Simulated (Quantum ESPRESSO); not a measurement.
Field gradients of Sr₂MgH₆ from the PAW reconstruction of the field gradient on a scalar-relativistic PBE ground state (a modified build of Quantum ESPRESSO, JTH datasets), 30 Ha, k-mesh 5×5×6 through Γ:

```
MgSr2H6
1.0
    5.47544     0.00000     0.00000
   -2.73772     4.74187     0.00000
    0.00000     0.00000     4.18847
Sr Mg H
2 1 6
Direct
  0.66667   0.33333   0.26353
  0.33333   0.66667   0.73647
  0.00000   0.00000   0.00000
  0.82346   0.64692   0.76525
  0.17654   0.35308   0.23475
  0.35308   0.17654   0.76525
  0.64692   0.82346   0.23475
  0.82346   0.17654   0.76525
  0.17654   0.82346   0.23475
```
The cell comes from the Materials Project (a computed structure). It is Sr2MgH6 in P-3m1; whether this form has been observed was not checked. Stability against distortions was not tested.

Vzz is the sum of three terms, each taken along its main axis: the smooth valence density, the ions (nucleus and frozen core) with the augmentation charges of all other spheres, and the all-electron minus smooth density in the atom's own sphere. The split hangs on the datasets.  Cores are frozen. Against all-electron runs on small test molecules, this scheme's |Vzz| missed by −3 to +1 % on H. Sr, Mg had no test against all-electron runs.

| site | smooth valence density | ions and other spheres | own sphere | Vzz (a.u.) |
|---|---|---|---|---|
| Sr (atoms 1, 2) | -0.022 | 0.017 | (withheld) | (withheld) |
| Mg (atom 3) | 0.121 | -0.115 | (withheld) | (withheld) |
| H (atoms 4, 5, 6, 7, 8, 9) | -0.040 | 0.072 | (withheld) | (withheld) |

Some entries are withheld; supply them.


- Sr (atoms 1, 2), own sphere: -0.342
- Sr (atoms 1, 2), Vzz (a.u.): -0.347
- Mg (atom 3), own sphere: 0.097
- Mg (atom 3), Vzz (a.u.): 0.103
- H (atoms 4, 5, 6, 7, 8, 9), own sphere: 0.000
- H (atoms 4, 5, 6, 7, 8, 9), Vzz (a.u.): 0.032
